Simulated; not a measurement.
A relaxation of cell and atoms of RuO₂ (P4_2/mnm, 6 atoms in the cell) with the program.

Method: LDA (PW92), default PAW files made with PBE (plane waves).

```yaml
crystal:
  lattice:
    - [4.51477, 0.00000, 0.00000]
    - [0.00000, 4.51477, 0.00000]
    - [0.00000, 0.00000, 3.13374]
  atoms:
    - { symbol: Ru, position: [0.50000, 0.50000, 0.50000] }
    - { symbol: Ru, position: [0.00000, 0.00000, 0.00000] }
    - { symbol: O, position: [0.80544, 0.19456, 0.50000] }
    - { symbol: O, position: [0.19456, 0.80544, 0.50000] }
    - { symbol: O, position: [0.30544, 0.30544, 0.00000] }
    - { symbol: O, position: [0.69456, 0.69456, 0.00000] }
```

Reference input (self-consistent single point, DFT, PBE, plane waves, default PAW files): basis.ecutwfc = 30.9 Ry; kpoints.mp_grid.grid = 5 5 7; hamiltonian.xc = pbe; hamiltonian.pseudopotentials = {kind: paw} (the program's default PAW files); scf.occupations.method = cold; scf.occupations.width = 0.0037 Ry. This run's input differs from it in these lines:

Input for the program:
```diff
@@ -18,3 +18,3 @@
 hamiltonian:
-  xc: pbe
+  xc: lda
   pseudopotentials: { kind: paw }
@@ -22,2 +22,4 @@
   occupations: { method: cold, width: 0.0037 Ry }
+relax:
+  cell: {}
 output:
```

Output (repeated stretches shortened):

```
   [... SCF lines of the steps left out ...]
relax step   1: F+E_penalty+E_count = -13734.12377526 eV  Δ(F+E_penalty+E_count) = +0.000e0 eV  max|allowed force component| = 1.480e-1 eV/Å  Δτ_max = 0.0000 Å  P = -16.205 GPa  Ω = 63.876 Å³  (8 SCF iters, dr2 threshold 1.00e-7 eV, accepted)
relax step   2: F+E_penalty+E_count = -13734.33607407 eV  Δ(F+E_penalty+E_count) = -2.123e-1 eV  max|allowed force component| = 7.356e-2 eV/Å  Δτ_max = 0.0037 Å  P = -1.600 GPa  Ω = 60.600 Å³  energy of the carried Pulay correction = +2.166e-2 eV  [...]
   [... lines left out ...]
relax step   7: F+E_penalty+E_count = -13734.32324721 eV  Δ(F+E_penalty+E_count) = -8.321e-4 eV  max|allowed force component| = 3.051e-4 eV/Å  Δτ_max = 0.0001 Å  P = +0.007 GPa  Ω = 60.197 Å³  energy of the carried Pulay correction = +6.801e-4 eV  [...]
relax step   8: F+E_penalty+E_count = -13734.32258306 eV  Δ(F+E_penalty+E_count) = +6.641e-4 eV  max|allowed force component| = 2.577e-4 eV/Å  Δτ_max = 0.0000 Å  P = -0.003 GPa  Ω = 60.197 Å³  stress off target by 5.99e-3 GPa  SCF on the basis [...]
basis re-selected at this cell: Δ(F+E_penalty+E_count) = +6.641e-4 eV, ΔP = -0.010 GPa vs the last step
the relaxation is at rest under the 16 symmetry operations that the run kept from its start: a minimum is not shown …
Stability not checked (fill_not_monotonic)
Free energy (F): -13734.322583 eV
Internal energy: -13734.323757 eV  (E = F + TS)
   [... lines left out ...]
Fermi energy:    13.538496 eV
  cell:  # Å, volume = 60.1965 Å³
   [... lines left out ...]
  atoms:
    - { symbol: Ru, position: [0.5, 0.5, 0.5] }
    - { symbol: Ru, position: [8.805331043769152e-20, -2.0012116008566254e-20, 0.0] }
    - { symbol: O, position: [0.8067824389275544, 0.19321756107244564, 0.5] }
    - { symbol: O, position: [0.19321756107244564, 0.8067824389275544, 0.5] }
    - { symbol: O, position: [0.3067824389275543, 0.3067824389275543, 0.0] }
    - { symbol: O, position: [0.6932175610724456, 0.6932175610724456, 0.0] }
```

The run converged. 

Summary of the result:
```
Property                                                                                   Result
-----------------------------------------------  ------------------------------------------------
Free energy E − TS (on the zero of these files)                                    -13734.3226 eV
Fermi level (on the code's own zero)                                                     13.54 eV
Pressure                                                                                 0.00 GPa
Final cell                                       a = b = 4.422 Å, c = 3.078 Å, α = β = γ = 90.00°
Final volume per atom                                                                    10.03 Å³
Relaxation steps                                                                                8
```

The starting cell comes from a database of computed structures (which also holds hypothetical and non-ambient phases and stackings), without a prior relaxation at this level. Its lattice was rescaled by a random factor within 2.5 % of one. Spin polarisation is off. The relaxation keeps the symmetry of its start, so its end need not be a minimum. The program's pressure includes its estimate of the finite-basis (Pulay) stress. Without the estimate this run gives -1.10 GPa.
